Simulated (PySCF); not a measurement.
tellurophene (C$_{4}$H$_{4}$Te), singlet, at a GFN2-xTB geometry (core potentials on Te). Base run: PySCF with DF-BLYP/def2-SVP.

Here is a job for PySCF.
```python
from pyscf import gto, scf, dft

mol = gto.M(
    atom='''
C     0.51514840   -1.96389458   -0.63114858
C    -0.89984360   -1.82959129   -0.60289761
C    -1.40051607   -0.63668794   -0.22155622
Te    0.07551653    0.74466981    0.24224604
C     1.24591129   -0.88787232   -0.27439338
H     0.97480673   -2.89421104   -0.92779972
H    -1.53762454   -2.65574482   -0.87763785
H    -2.44786994   -0.40604627   -0.15809830
H     2.31962786   -0.85855104   -0.25328362
''',
    basis='def2-svp',
    ecp={'Te': 'def2-svp'},
    verbose=4,
)

mf = dft.RKS(mol)
mf.xc = 'blyp'
mf = mf.density_fit(auxbasis='def2-universal-jkfit')
mf.kernel()
```

Each row names what was changed in the base input (with any setting that the change needs).

```json
[
 {"change": "base", "ΔE vs base (µEh)": "0.0", "SCF cycles": "14", "outcome": "converged"},
 {"change": "conv_tol = 1e-6", "ΔE vs base (µEh)": "0.2", "SCF cycles": "11", "outcome": "converged"},
 {"change": "DIIS = EDIIS", "ΔE vs base (µEh)": "-", "SCF cycles": "50", "outcome": "not converged"},
 {"change": "conv_tol = 1e-11", "ΔE vs base (µEh)": "0.0", "SCF cycles": "15", "outcome": "converged"},
 {"change": "conv_tol_grad = 1e-7", "ΔE vs base (µEh)": "0.0", "SCF cycles": "16", "outcome": "converged"},
 {"change": "diis = off; damp = 0.3 (with mf.diis_start_cycle = 200; with mf.max_cycle = 150)", "ΔE vs base (µEh)": "-", "SCF cycles": "150", "outcome": "not converged"},
 {"change": "diis = off; damp = 0.6 (with mf.diis_start_cycle = 200; with mf.max_cycle = 150)", "ΔE vs base (µEh)": "0.0", "SCF cycles": "18", "outcome": "converged"},
 {"change": "init_guess = mod_huckel", "ΔE vs base (µEh)": "0.0", "SCF cycles": "14", "outcome": "converged"},
 {"change": "solver = newton; init_guess = 1e", "ΔE vs base (µEh)": "0.0", "SCF cycles": "-", "outcome": "converged"},
 {"change": "diis_space = 20", "ΔE vs base (µEh)": "0.0", "SCF cycles": "14", "outcome": "converged"},
 {"change": "init_guess = sap", "ΔE vs base (µEh)": "0.0", "SCF cycles": "17", "outcome": "converged"},
 {"change": "init_guess = 1e", "ΔE vs base (µEh)": "0.0", "SCF cycles": "17", "outcome": "converged"},
 {"change": "level_shift = 0.3 (with mf.max_cycle = 100)", "ΔE vs base (µEh)": "0.0", "SCF cycles": "23", "outcome": "converged"}
]
```
